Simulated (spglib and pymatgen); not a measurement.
**LiCuO2 structure problem**

This cell was written in a non-standard basis with a shifted origin.

```xyz
8
Lattice="-1.2685 -1.3678 -6.3599 3.7586 0.0000 -6.3599 8.7857 -1.3678 -6.3599" Properties=species:S:1:pos:R:3 pbc="T T T"
Cu     6.2987    -0.9419    -8.7638
Cu     1.5956    -0.9419    -5.7836
Li     4.1163    -0.9419    -6.7910
Li     8.7485    -0.9419    -9.7617
O      6.4261    -2.3097   -12.7527
O      5.4904    -0.9419    -5.2830
O      2.3843    -0.9419    -9.2821
O      8.8722    -2.3097   -14.6785
```

Question: What is the symmetry of this crystal? Give space group, standard cell and sites.

Answer: Monoclinic, point group m, Pearson symbol mS16; the primitive cell holds 8 atoms. Sites, in one of the equivalent choices of origin:

Space group Cm (No. 8); a = 10.054 Å, b = 2.736 Å, c = 7.387 Å, α = γ = 90.00°, β = 120.58°

```
atom  site  symmetry       x       y       z
----  ----  --------  ------  ------  ------
Li      2a         m  0.3416  0.0000  0.1113
Li      2a         m  0.0555  0.0000  0.5784
Cu      2a         m  0.3640  0.5000  0.7368
Cu      2a         m  0.1566  0.0000  0.2682
O       2a         m  0.2368  0.5000  0.1867
O       2a         m  0.0649  0.5000  0.3382
O       2a         m  0.4348  0.0000  0.6410
O       2a         m  0.2808  0.0000  0.8155
```

Coordinates from mp-773044 of the Materials Project (computed, not measured). (spglib and pymatgen; tolerance 0.01 Å.)
